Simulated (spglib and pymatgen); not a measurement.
Space group R-3m, hexagonal axes (No. 166); a = 3.185 Å, b = 3.185 Å, c = 23.100 Å, α = 90.00°, β = 90.00°, γ = 120.00°

```csv
atom,site,symmetry,x,y,z
Mg,3a,-3m,0.0000,0.0000,0.0000
Mg,6c,3m,0.0000,0.0000,0.2219
```

### Question
Generate every atomic position in the conventional cell.

### Answer
9 atoms, in fractional coordinates:

```
atom       x       y       z
----  ------  ------  ------
Mg    0.0000  0.0000  0.0000
Mg    0.3333  0.6667  0.6667
Mg    0.6667  0.3333  0.3333
Mg    0.0000  0.0000  0.2219
Mg    0.0000  0.0000  0.7781
Mg    0.3333  0.6667  0.4448
Mg    0.3333  0.6667  0.8886
Mg    0.6667  0.3333  0.1114
Mg    0.6667  0.3333  0.5552
```

The structure is the DFT-relaxed one (GGA, GGA+U or r2SCAN) of Materials Project entry mp-1094122. Analysis: spglib and pymatgen, 0.01 Å.
